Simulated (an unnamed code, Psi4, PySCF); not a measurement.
diethyl selenide (C4H10Se), singlet, geometry from GFN2-xTB. Base run: R2SCAN/STO-3G (PySCF).

Geometry (Å):
```xyz
15

C      2.6289     0.2400    -0.5148
C      1.1640     0.5781    -0.7073
Se     0.0288    -0.4585     0.5402
C     -1.6466     0.5555     0.2904
C     -2.2719     0.3608    -1.0763
H      2.9441     0.4706     0.5011
H      2.8036    -0.8193    -0.6954
H      3.2382     0.8164    -1.2090
H      0.9693     1.6322    -0.5003
H      0.8392     0.3408    -1.7218
H     -1.4099     1.6046     0.4792
H     -2.3094     0.1960     1.0791
H     -2.4685    -0.6934    -1.2592
H     -1.6179     0.7325    -1.8622
H     -3.2142     0.9037    -1.1316
```
Charge 0, spin multiplicity 1.
All else is at PySCF's defaults.

The same geometry, method and basis name were run in the unnamed code and Psi4 and PySCF, at each program's defaults and at the settings that a row names. The base is PySCF at its defaults. Differences at the defaults can come from grids, fitting, cores and function types together. The rows with settings made alike still differ; the cause (another SCF solution, basis table, core potential or functional code) wasn't traced.

```json
[
 {"code and settings": "PySCF, defaults (exact integrals, its default grid, spherical functions)", "ΔE vs base (mEh)": "0.000", "basis functions": "48", "E (Eh)": "-2531.44526", "SCF cycles": "8", "dipole (D)": "1.56"},
 {"code and settings": "Psi4, defaults (density fitting with its default set, its default grid, spherical functions)", "ΔE vs base (mEh)": "-5.083", "basis functions": "48", "E (Eh)": "-2531.45034", "SCF cycles": "7", "dipole (D)": "1.56"},
 {"code and settings": "unnamed code, defaults (factorised integrals, its default grid, spherical functions)", "ΔE vs base (mEh)": "-0.246", "basis functions": "48", "E (Eh)": "-2531.44550", "SCF cycles": "-", "dipole (D)": "-"},
 {"code and settings": "PySCF, density fitting with def2-universal-jkfit", "ΔE vs base (mEh)": "-2.986", "basis functions": "48", "E (Eh)": "-2531.44824", "SCF cycles": "8", "dipole (D)": "1.56"},
 {"code and settings": "PySCF, fine grid", "ΔE vs base (mEh)": "-0.366", "basis functions": "48", "E (Eh)": "-2531.44562", "SCF cycles": "8", "dipole (D)": "1.56"},
 {"code and settings": "Psi4, exact integrals, spherical functions, fine grid", "ΔE vs base (mEh)": "0.946", "basis functions": "48", "E (Eh)": "-2531.44431", "SCF cycles": "10", "dipole (D)": "1.56"},
 {"code and settings": "unnamed code, high accuracy", "ΔE vs base (mEh)": "-0.243", "basis functions": "48", "E (Eh)": "-2531.44550", "SCF cycles": "-", "dipole (D)": "-"}
]
```
